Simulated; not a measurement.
BF, SMILES `[B]F` (excited triplet) (charge 0, multiplicity 3). This triplet is an excited state, 3.62 eV above the relaxed singlet at the level composite: frozen-core CCSD(T) with HF/cc-pV5Z and the correlation energy extrapolated as X^-3 from cc-pVQZ and cc-pV5Z, plus CCSDT(Q) minus CCSD(T) in cc-pVTZ // B3LYP-D3(BJ)/def2-TZVP.

Z-matrix (Å, degrees):
```
B
F 1 1.3147
```
Charge 0, spin multiplicity 3.

### Question
Give the natural occupations of the active orbitals, the CASSCF energy and the corrected energy for frozen-core fic-MRCISD+Q@CASSCF(8e,7o)/cc-pVTZ // B3LYP-D3(BJ)/def2-TZVP run with an electronic-structure code.

### Answer

```json
{
  "natural_occupations": "2.00, 1.98, 1.98, 1.00, 1.00, 0.02, 0.02",
  "CASSCF energy": "-124.1210 Ha",
  "corrected_energy": "-124.3669 Ha",
  "weight_of_the_reference": "0.956"
}
```
